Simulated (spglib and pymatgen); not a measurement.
## SmAlGe: a form to analyse

```yaml
crystal:
  lattice:
    - [-2.10731, 2.10731, 7.29971]
    - [2.10731, -2.10731, 7.29971]
    - [2.10731, 2.10731, -7.29971]
  atoms:
    - { symbol: Sm, position: [0.91506, 0.91506, 0.00000] }
    - { symbol: Sm, position: [0.66506, 0.16506, 0.50000] }
    - { symbol: Al, position: [0.33080, 0.33080, 0.00000] }
    - { symbol: Al, position: [0.08080, 0.58080, 0.50000] }
    - { symbol: Ge, position: [0.24654, 0.74654, 0.50000] }
    - { symbol: Ge, position: [0.49654, 0.49654, 0.00000] }
```

Task: Compute the reciprocal basis b1, b2, b3 (a_i·b_j = 2π δ_ij).

Result: rows in 1/Å:
```
0.0000  1.4908  0.4304
1.4908  0.0000  0.4304
1.4908  1.4908  0.0000
```

Zone volume 1.913 Å⁻³.

Task: Reduce the Γ-centred 12×12×12 Monkhorst–Pack mesh by symmetry and time reversal: how many points are left?

Result: 163 of 1728.

The structure is the DFT-relaxed one (GGA, GGA+U or r2SCAN) of Materials Project entry mp-3077. Worked out with spglib and pymatgen to 0.01 Å.
